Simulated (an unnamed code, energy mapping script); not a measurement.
## Spin model of FeCl from collinear orders

Aim: the exchange couplings of FeCl from the energies of a few collinear orders, and the ordering temperature that they give.

Calculated with the unnamed code; LDA with U = 5.4 eV on Fe d, ortho-atomic projectors, cold occupations, SCF threshold 1e-05 eV, D3(BJ) dispersion; plane waves, U on orthogonalised atomic orbitals unless named otherwise, collinear spin, no spin–orbit coupling.

## (1) The starting structure

The structure is cubic, space group F-43m (No. 216). The conventional cell has a = 5.678 Å, b = 5.678 Å, c = 5.678 Å, α = 90.00°, β = 90.00°, γ = 90.00°. Fe has 4 Cl at 2.46 Å nearest. Nearest to Cl lie 4 Fe at 2.46 Å. invented: CuI (F-43m) with Cl for I, Fe for Cu. Farther neighbours and most contacts between anions are not listed.

This cell was built for the study (invented: CuI (F-43m) with Cl for I, Fe for Cu), not taken from an experiment; the compound need not form in this structure.

The cell was relaxed beforehand in the unnamed code under PBE with U = 4.5 eV on Fe d, ortho-atomic projectors, from parallel moments.

The U corrects the self-interaction that lets semilocal functionals spread d and f electrons too far. Its value here is typed, not computed. Settings are also changed on purpose: cold occupations, SCF threshold 1e-05 eV, D3(BJ) dispersion.

## (2) Seed run in the crystal's own cell

A corrected shell can settle in several orbital fillings. One parallel run, with an occupation width a fifth wider than the orders use, therefore is to supply the occupation matrices. All orders start from them.

Contents of input.yaml:

```yaml
crystal:
  lattice:
    - [0.0, 2.839141712, 2.839141712]
    - [2.839141712, 0.0, 2.839141712]
    - [2.839141712, 2.839141712, 0.0]
  atoms:
    - { symbol: Fe, position: [0.25, 0.25, 0.25], spin: 4.0 }
    - { symbol: Cl, position: [0.0, 0.0, 0.0] }
magnetization:
  spin_polarized: true
kpoints:
  mp_grid: { grid: [8, 8, 8] }
hamiltonian:
  xc: lda
  hubbard:
    sites: [{ species: Fe, l: d, u_eff: 5.4 }]
    projectors: ortho-atomic
  dispersion: d3bj
scf:
  occupations: { method: cold, width: 0.06 }
  convergence: { dr2_threshold: 1.0e-05 }
output:
  eigenvalues: true
```

On the command line:

```console
$ dft run input.yaml --threads 4 --pin off --max-ram 8192MiB --backend cpu --events-out ev --progress --plain --runs-dir out
```

Numbers of over 12 decimals in the logs are rounded to 6 here.

Output:

```text
Warning: the engine holds no damping parameters fitted to this dispersion correction and functional, so the run takes those fitted to pbe (hamiltonian.dispersion, under Limitations)
Engine: dft, aarch64-unknown-linux-gnu
Pseudopotentials: kind: paw
Pseudopotential: Fe, paw, valence charge 16, recommended cutoff 420 eV (normal), Fe.paw
Pseudopotential: Cl, paw, valence charge 7, recommended cutoff 420 eV (normal), Cl.paw
Functional definition: SPW92
  exchange = slater_x
  correlation = pw_c
Crystal: 2 atoms, lattice volume = 45.771 Å³
Basis set: ecut = 420 eV, 893 PW (Γ)
Bands: 18, of which v1, the nominal top of the filled ones, is band 12 counted from 1 (11 counted from 0)
Symmetry: 24 space group operations
Space group: F-43m (ITA 216), of the structure as read, at distance tolerance 3.6e-5 Å
Magnetic group: BNS 216.74 (UNI 1576), of the structure as read, at distance tolerance 3.6e-5 Å
k-points: 29 of 512 (time reversal used)
Non-local potential: Fe, projectors of the file, l = 0: 3, l = 1: 2, l = 2: 3, l = 3: 1
Non-local potential: Cl, projectors of the file, l = 0: 2, l = 1: 2, l = 2: 2
PAW form: soft (Blöchl's): semilocal exchange-correlation on the pseudo side does not see the compensation charge
PAW frozen core: Fe, regenerated for the run's functional, and the local potential with it (the file was generated under x = pbe(κ = 0.804, μ = 0.219515), c = pbe(β = 0.066725))
PAW frozen core: Cl, regenerated for the run's functional, and the local potential with it (the file was generated under x = pbe(κ = 0.804, μ = 0.219515), c = pbe(β = 0.066725))
PAW one-centre angular grid: Fe, 590 points (default); XC on 64 Gauss nodes
PAW one-centre angular grid: Cl, 110 points (default); XC on 64 Gauss nodes
Initial density: superposition of atomic densities (chi_scale 0.1, normalization cell, long waves kept (reshape's long-wave potential 0.00 eV rms))
Starting moments: Σ|m| = 4 μB on 1 of 2 sites
Initial wavefunctions: pseudopotential atomic-orbital guess
Functional: x = slater, c = lda
SCF iter   1: F=—  HF=-5464.172160 eV  |F-HF|=—  |Δ(HF+E_count)|=         —  Δρ=1.64e-1 (↑5.17e-2 ↓1.64e-1)  dr2=2.22e1  dr2_m=1.48e0  M=3.000 μB ∫|m|=3.000 μB  β_m=0.30  ethr=3.10e-3  ⟨swp⟩=5.4  Hψ=4927  notcnv=0
preconditioner: auto → Kerker (q_TF=auto, 2.433 Å⁻¹)  [metal: Δε(μ)=0.008 eV  Ē_g=11.729 eV  σ=0.060 eV  W_gap=0.08  n_scr=14 (ndim 8)  ℏωp=21.3 eV  f_vac=0.023  D(μ)=5.43/eV (n_scr^D=64)]
spin=Collinear: Kerker preconditioning applied to the charge; magnetization (m = ρ↑ − ρ↓) channel mixes plain (no charge-response kernel on spin).
[...]
SCF iter  19: F=—  HF=-5462.423088 eV  |F-HF|=—  |Δ(HF+E_count)|=         —  Δρ=2.03e-5 (↑2.03e-5 ↓1.33e-5)  dr2=3.60e-7  dr2_m=1.43e-8  M=3.000 μB ∫|m|=3.015 μB  β_m=0.66  ethr=3.01e-8  ⟨swp⟩=2.2  Hψ=1336  notcnv=0  defer=48
Mixer restart at iter 19: flushing history
iteration 19: the input's own smearing fills from here on; a Gaussian of 0.06 eV has filled iterations ahead of it
SCF iter  20: F=-5462.423088 eV  HF=-5462.423088 eV  |F-HF|=1.37e-9  |Δ(HF+E_count)|=   3.46e-8  S|Δr|=  5.01e-10  Δρ=5.72e-6 (↑5.72e-6 ↓5.58e-6)  dr2=8.42e-8  dr2_m=8.93e-10  M=3.000 μB ∫|m|=3.015 μB  ethr=1.57e-9  ⟨swp⟩=4.6  Hψ=3392  notcnv=0
SCF 1 converged in 20 iterations: F = -5462.423088 eV  dr2 = 8.42e-8
[...]
this state was not tested for a lower state beside it, because cold or Methfessel-Paxton smearing, or corrected tetrahedra, fill the levels in a way that the test cannot read (fill_not_monotonic; see scf.lower_state_search)
SCF converged after 20 iterations
Magnetization: 3.0000 μB (13.0000 up, 10.0000 down)
Absolute magnetization: 3.0133 μB (∫|ρ↑−ρ↓|, with the PAW one-centre terms)
Spin contamination: 0.0092 ħ² per cell (⟨S²⟩ above its minimum at these occupations)
Per-site moments (μB) at R_I (Å): [(2.709173, 1.014242), (0.011299, 1.014242)]
Free energy (F): -5462.423088 eV
F+E_penalty+E_count: -5462.423088 eV  (lagrangian_ev)
Harris-Foulkes:  -5462.423088 eV  (|F-HF|=1.37e-9)
Internal energy: -5462.423088 eV  (E = F + TS)
E sigma→0 (E₀):  -5462.423088 eV
Fermi energy:    5.836334 eV
Step filling:    the computed levels leave a gap of 0.4645 eV = 7.7 smearing widths at the electron count; against every level under it full and every level over it empty, smearing changes F+E_penalty+E_count by -4.37e-10 meV and its σ→0 estimate by -1.78e-8 meV
--- Per-component energies (eV) ---
  E_band       = -409.382538
  E_kinetic    = 509.137474
  E_local      = -3573.417485  (includes V_loc(G=0)·N_el)
  E_nonlocal   = 270.025926
  E_hartree    = 1490.504893
  E_xc         = -217.643223
  E_vxc        = -266.032452  (∫ρ·V_xc dr)
  E_hubbard    = 0.577982  (on-site DFT+U / exact-exchange correction)
  E_vhub       = -17.645387  (the Hubbard potential's part of the band-sum identity)
  E_paw        = -1940.834370  (= ΣΔE_a)
  E_vpaw       = -312.463475  (= ΣTr[D̂ρ^β])
  E_aug_tail   = 0.000889  (compensation charges beyond the density's cutoff)
  E_ewald      = -2000.858161
  E_disp       = -0.509041  (pairwise vdW)
  E_core_change = 0.592027  (= ΣΔE_core)
  E_smearing   = 0.000000  (= −TS)
  E_closure    = 0.000000  (closes the sum)
  E_count      = -0.000000  (occupations off the electron count; not in F)
  Σ components = -5462.423088   (vs F -5462.423088, Δ=0.00e0)
--- Band table (eV; the first three rows and the last of 58) ---
  k-point 0 ↑: bands = [... 8 lower, 3.4036, 3.4036, 4.9303, 4.9303, 4.9303, 6.0202, 12.5046, 12.5046, ... 2 higher]
  k-point 1 ↑: bands = [... 8 lower, 3.3728, 3.3728, 4.4882, 4.8632, 4.8632, 6.6092, 12.1229, 12.6740, ... 2 higher]
  k-point 2 ↑: bands = [... 8 lower, 3.3256, 3.3256, 3.7700, 4.6820, 4.6820, 7.6322, 11.5755, 12.9389, ... 2 higher]
  k-point 28 ↓: bands = [... 8 lower, 5.4757, 5.5557, 8.8211, 10.6630, 10.9355, 11.7156, 12.5373, 13.2895, ... 2 higher]
Occupation matrices written to <dir>
```

The job ended after 2.6 s (4 threads of Arm Neoverse V2, shared host; peak memory 0.34 GiB; 9.1 s of CPU time).

Residual by cycle:

cycle, log10 residual and a bar from the least value:
```
        1        1.3 ##############################
        3       -0.1 #########################
        4       -0.1 #########################
        6       -1.0 ######################
        8       -3.0 ###############
       10       -2.3 #################
       11       -3.0 ###############
       13       -4.1 ##########
       15        0.2 ##########################
       17       -5.0 ########
       18       -5.2 #######
       20       -7.1
```

The run finished with changed settings (occ = "cold", dr2 = 1e-05 and disp = "d3bj"); it serves as a test.

## (3) Order 1: parallel, cell A of 4 atoms

Each cell gets its own parallel run on the same mesh, so that most of the mesh error cancels in the differences.

Contents of input.yaml:

```yaml
crystal:
  lattice:
    - [0.0, -2.839141712, -2.839141712]
    - [0.0, 2.839141712, -2.839141712]
    - [5.678283424, 0.0, 0.0]
  atoms:
    - { symbol: Fe, position: [0.0, 0.5, 0.75], spin: 4.0 }
    - { symbol: Fe, position: [0.5, 0.0, 0.25], spin: 4.0 }
    - { symbol: Cl, position: [0.5, 0.5, 0.5] }
    - { symbol: Cl, position: [0.0, 0.0, 0.0] }
magnetization:
  spin_polarized: true
kpoints:
  mp_grid: { grid: [7, 7, 5] }
hamiltonian:
  xc: lda
  hubbard:
    sites:
      - { species: Fe, l: d, u_eff: 5.4 }
      - { site: 0, l: d, u_eff: 5.4, starting_ns: [{ spin: up, occupation_matrix: fe1_major }, { spin: down, occupation_matrix: fe1_minor }] }
      - { site: 1, l: d, u_eff: 5.4, starting_ns: [{ spin: up, occupation_matrix: fe1_major }, { spin: down, occupation_matrix: fe1_minor }] }
    projectors: ortho-atomic
    occupation_matrices:
      fe1_major:
        matrix:
          - [0.987, 0.0, 0.0, 0.0, 0.0]
          - [0.0, 0.987, 0.0, 0.0, 0.0]
          - [0.0, 0.0, 0.987, 0.0, 0.0]
          - [0.0, 0.0, 0.0, 0.987, 0.0]
          - [0.0, 0.0, 0.0, 0.0, 0.987]
      fe1_minor:
        matrix:
          - [0.968, 0.0, 0.0, 0.0, 0.0]
          - [0.0, 0.031, 0.0, 0.0, 0.0]
          - [0.0, 0.0, 0.031, 0.0, 0.0]
          - [0.0, 0.0, 0.0, 0.968, 0.0]
          - [0.0, 0.0, 0.0, 0.0, 0.031]
  dispersion: d3bj
scf:
  occupations: { method: cold, width: 0.05 }
  convergence: { dr2_threshold: 1.0e-05 }
output:
  eigenvalues: true
```

Output:

```text
[...]
Crystal: 4 atoms, lattice volume = 91.542 Å³
Basis set: ecut = 420 eV, 1827 PW (Γ)
Bands: 33, of which v1, the nominal top of the filled ones, is band 23 counted from 1 (22 counted from 0)
Symmetry: 16 space group operations
[...]
k-points: 30 of 245 (time reversal used)
[...]
Starting moments: Σ|m| = 8 μB on 2 of 4 sites
[...]
SCF iter   1: F=—  HF=-10934.194177 eV  |F-HF|=—  |Δ(HF+E_count)|=         —  Δρ=1.66e-1 (↑4.56e-2 ↓1.66e-1)  dr2=3.87e1  dr2_m=3.56e0  M=6.000 μB ∫|m|=6.007 μB  β_m=0.30  ethr=3.10e-3  ⟨swp⟩=7.1  Hψ=8393  notcnv=0
[...]
spin=Collinear: Resta preconditioning applied to the charge; magnetization (m = ρ↑ − ρ↓) channel mixes plain (no charge-response kernel on spin).
SCF iter   2: F=—  HF=-10925.944288 eV  |F-HF|=—  |Δ(HF+E_count)|=    8.25e0  S|Δr|=    0.00e0  Δρ=7.59e-2 (↑3.13e-2 ↓7.59e-2)  dr2=5.06e0  dr2_m=1.76e0  M=6.000 μB ∫|m|=6.024 μB  β_m=0.30  ethr=3.10e-3  ⟨swp⟩=3.5  Hψ=4987  notcnv=0  defer=206
[...]
SCF iter  13: F=-10924.846189 eV  HF=-10924.846189 eV  |F-HF|=3.46e-8  |Δ(HF+E_count)|=   4.67e-8  S|Δr|=    0.00e0  Δρ=3.46e-6 (↑3.46e-6 ↓2.62e-6)  dr2=3.48e-8  dr2_m=2.56e-10  M=6.000 μB ∫|m|=6.030 μB  ethr=1.32e-10  ⟨swp⟩=1.0  Hψ=4903  notcnv=0
SCF 1 converged in 13 iterations: F = -10924.846189 eV  dr2 = 3.48e-8
[...]
SCF converged after 13 iterations
an eigenvalue changed by more than its tolerance at an iteration that met the thresholds in force, so the SCF went on 2 times, its first undamped step at iteration 12: the last check found none over its tolerance
Magnetization: 6.0000 μB (26.0000 up, 20.0000 down)
Absolute magnetization: 6.0275 μB (∫|ρ↑−ρ↓|, with the PAW one-centre terms)
[...]
Per-site moments (μB) at R_I (Å): [(2.709171, 1.014242), (2.709171, 1.014242), (0.011303, 1.014242), (0.011303, 1.014242)]
Free energy (F): -10924.846189 eV
[...]
Internal energy: -10924.846189 eV  (E = F + TS)
E sigma→0 (E₀):  -10924.846189 eV
Fermi energy:    5.824187 eV
[...]
--- Specified on-site occupations, and those of the state reported ---
  electrons in the specified blocks: 13.9280 specified, 13.9269 found
  site 1 (l=d) ↓: largest change of an orbital's occupation 0.0005; electrons 2.0290 specified, 2.0284 found; spectral distance 0.0010
[...]
site 0 (l=d) ↑: largest change of an orbital's occupation 0.0002; electrons 4.9350 specified, 4.9351 found; spectral distance 0.0004
[...]
--- Band table (eV; the first three rows and the last of 60) ---
  k-point 0 ↑: bands = [... 19 lower, 3.4037, 3.4037, 3.6542, 3.7004, 4.9305, 4.9305, 4.9305, 6.0203, ... 6 higher]
  k-point 1 ↑: bands = [... 19 lower, 3.5489, 3.5489, 3.6298, 3.8298, 4.6933, 4.7874, 4.7874, 6.5584, ... 6 higher]
  k-point 2 ↑: bands = [... 19 lower, 3.5663, 3.9472, 3.9472, 4.1121, 4.3975, 4.4147, 4.4147, 7.5818, ... 6 higher]
  k-point 29 ↓: bands = [... 19 lower, 5.5326, 8.8546, 8.8713, 10.6930, 10.6961, 10.9112, 10.9369, 11.4764, ... 6 higher]
Occupation matrices written to <dir>
```

Elapsed: 7.5 s, on 4 threads; peak memory 0.42 GiB.

The run ends ferromagnetic.

## (4) Order 2: compensated +−, cell A of 4 atoms

This order reverses 8 of the 12 neighbours at 4.01 Å, 0 of the 6 neighbours at 5.68 Å and 16 of the 24 neighbours at 6.95 Å, counted for an average magnetic atom.

Edit input.yaml of step 3 so:

```diff
@@ -7,3 +7,3 @@
     - { symbol: Fe, position: [0.0, 0.5, 0.75], spin: 4.0 }
-    - { symbol: Fe, position: [0.5, 0.0, 0.25], spin: 4.0 }
+    - { symbol: Fe, position: [0.5, 0.0, 0.25], spin: -4.0 }
     - { symbol: Cl, position: [0.5, 0.5, 0.5] }
@@ -20,3 +20,3 @@
       - { site: 0, l: d, u_eff: 5.4, starting_ns: [{ spin: up, occupation_matrix: fe1_major }, { spin: down, occupation_matrix: fe1_minor }] }
-      - { site: 1, l: d, u_eff: 5.4, starting_ns: [{ spin: up, occupation_matrix: fe1_major }, { spin: down, occupation_matrix: fe1_minor }] }
+      - { site: 1, l: d, u_eff: 5.4, starting_ns: [{ spin: up, occupation_matrix: fe1_minor }, { spin: down, occupation_matrix: fe1_major }] }
     projectors: ortho-atomic
```

Output:

```text
[...]
Crystal: 4 atoms, lattice volume = 91.542 Å³
Basis set: ecut = 420 eV, 1827 PW (Γ)
Bands: 33, of which v1, the nominal top of the filled ones, is band 23 counted from 1 (22 counted from 0)
Symmetry: 8 space group operations
[...]
k-points: 30 of 245 (time reversal used)
[...]
Starting moments: Σ|m| = 8 μB on 2 of 4 sites
Starting magnetic order: antiferromagnet; a translation exchanges its spin sublattices: spin-degenerate at every k-point
[...]
the translation (0.5, 0.5, 0.5) carries every atom to within crystal.symmetry.tolerance of an atom of its element with the starting moment reversed, but both spin channels are solved: the dense FFT box has an odd point count along it
SCF iter   1: F=—  HF=-10934.259875 eV  |F-HF|=—  |Δ(HF+E_count)|=         —  Δρ=1.24e-1 (↑1.24e-1 ↓1.24e-1)  dr2=3.99e1  dr2_m=3.75e0  M=0.000 μB ∫|m|=5.576 μB  β_m=0.30  ethr=3.10e-3  ⟨swp⟩=6.1  Hψ=8257  notcnv=0
[...]
SCF iter  12: F=-10924.880122 eV  HF=-10924.880123 eV  |F-HF|=2.40e-7  |Δ(HF+E_count)|=   2.88e-7  S|Δr|=    0.00e0  Δρ=1.14e-5 (↑1.14e-5 ↓1.14e-5)  dr2=4.63e-7  dr2_m=5.90e-9  M=0.000 μB ∫|m|=5.975 μB  ethr=1.19e-8  ⟨swp⟩=2.0  Hψ=5314  notcnv=0
SCF 1 converged in 12 iterations: F = -10924.880122 eV  dr2 = 4.63e-7
[...]
SCF converged after 12 iterations
[...]
Magnetization: 0.0000 μB (23.0000 up, 23.0000 down)
Absolute magnetization: 5.9731 μB (∫|ρ↑−ρ↓|, with the PAW one-centre terms)
[...]
Per-site moments (μB) at R_I (Å): [(2.697136, 1.014242), (-2.697137, 1.014242), (-1.1366783264797804e-8, 1.014242), (-1.1366782882482919e-8, 1.014242)]
Free energy (F): -10924.880122 eV
[...]
Internal energy: -10924.880122 eV  (E = F + TS)
E sigma→0 (E₀):  -10924.880122 eV
Fermi energy:    5.981788 eV
[...]
--- Specified on-site occupations, and those of the state reported ---
  electrons in the specified blocks: 13.9280 specified, 13.9292 found
[...]
--- Band table (eV; the first three rows and the last of 60) ---
  k-point 0 ↑: bands = [... 19 lower, 4.2443, 4.2443, 5.1895, 5.3178, 6.2679, 8.7261, 11.0297, 11.1835, ... 6 higher]
  k-point 1 ↑: bands = [... 19 lower, 4.2262, 4.2262, 5.2946, 5.3132, 6.7309, 8.8066, 10.9370, 11.1494, ... 6 higher]
  k-point 2 ↑: bands = [... 19 lower, 4.1962, 4.1962, 5.3056, 5.4032, 7.7724, 8.6989, 10.5336, 11.0985, ... 6 higher]
  k-point 29 ↓: bands = [... 19 lower, 3.7093, 3.9281, 5.4403, 5.6125, 9.4034, 9.4893, 10.5985, 10.8293, ... 6 higher]
Occupation matrices written to <dir>
```

The job ended after 6.8 s (4 threads; peak memory 0.43 GiB; 26 s of CPU time).

The run ends antiferromagnetic, 16.97 meV a magnetic atom below the parallel order of its cell.

## (5) Parallel start in cell B (4 atoms)

A new cell needs its own zero of energy.

This run holds the same structure in another cell (c 5.678 → 6.954 Å, α 90.0 → 73.2°, β 90.0 → 73.2°, γ 90.0 → 60.0°).

Edit input.yaml of step 4 so:

```diff
@@ -3,7 +3,7 @@
     - [0.0, -2.839141712, -2.839141712]
-    - [0.0, 2.839141712, -2.839141712]
-    - [5.678283424, 0.0, 0.0]
+    - [-2.839141712, 0.0, -2.839141712]
+    - [2.839141712, 2.839141712, -5.678283424]
   atoms:
-    - { symbol: Fe, position: [0.0, 0.5, 0.75], spin: 4.0 }
-    - { symbol: Fe, position: [0.5, 0.0, 0.25], spin: -4.0 }
+    - { symbol: Fe, position: [0.125, 0.125, 0.625], spin: 4.0 }
+    - { symbol: Fe, position: [0.625, 0.625, 0.125], spin: 4.0 }
     - { symbol: Cl, position: [0.5, 0.5, 0.5] }
@@ -13,3 +13,3 @@
 kpoints:
-  mp_grid: { grid: [7, 7, 5] }
+  mp_grid: { grid: [8, 8, 8] }
 hamiltonian:
@@ -20,3 +20,3 @@
       - { site: 0, l: d, u_eff: 5.4, starting_ns: [{ spin: up, occupation_matrix: fe1_major }, { spin: down, occupation_matrix: fe1_minor }] }
-      - { site: 1, l: d, u_eff: 5.4, starting_ns: [{ spin: up, occupation_matrix: fe1_minor }, { spin: down, occupation_matrix: fe1_major }] }
+      - { site: 1, l: d, u_eff: 5.4, starting_ns: [{ spin: up, occupation_matrix: fe1_major }, { spin: down, occupation_matrix: fe1_minor }] }
     projectors: ortho-atomic
```

Output:

```text
[...]
Crystal: 4 atoms, lattice volume = 91.542 Å³
Basis set: ecut = 420 eV, 1779 PW (Γ)
Bands: 33, of which v1, the nominal top of the filled ones, is band 23 counted from 1 (22 counted from 0)
Symmetry: 12 space group operations
[...]
k-points: 65 of 512 (time reversal used)
[...]
Starting moments: Σ|m| = 8 μB on 2 of 4 sites
[...]
k-point 0 ↑: bands = [... 19 lower, 3.4037, 3.4037, 4.3480, 4.3480, 4.9305, 4.9305, 4.9305, 6.0203, ... 6 higher]
  k-point 1 ↑: bands = [... 19 lower, 3.3952, 3.3952, 4.3788, 4.3788, 4.7897, 4.9134, 4.9134, 6.2002, ... 6 higher]
  k-point 2 ↑: bands = [... 19 lower, 3.3729, 3.3729, 4.4601, 4.4601, 4.4883, 4.8633, 4.8633, 6.6093, ... 6 higher]
  k-point 64 ↓: bands = [... 19 lower, 5.5173, 8.7714, 9.3276, 10.3666, 10.7588, 10.8325, 10.8743, 11.0824, ... 6 higher]
Occupation matrices written to <dir>
[key lines of the parts left out:]
SCF converged after 13 iterations
Magnetization: 6.0000 μB (26.0000 up, 20.0000 down)
Free energy (F): -10924.846208 eV
Fermi energy:    5.828012 eV
```

It took 14 s on 4 threads; peak memory 0.57 GiB.

The run ends ferromagnetic. For each magnetic atom its energy differs from the parallel run of the first cell by -0.01 meV, an error that one common reference would have brought in.

[end of part 1 of 3]

[Logs and program files are shortened in this print: banners, set-up blocks, solver, clock and traceback lines can be left out without a mark of their own.]

[Logs are printed without paths, hosts, clocks, repeated set-up lines and the standing remarks that a program may print on its own settings, such as how far it seeks lower states.]

[Hosts, paths, dates, database ids (printed as entryN), source tags and the programs' standing remarks are cut or masked in the printed files.]

[Where a cell is said to come from a database of computed structures, the database is the Materials Project.]
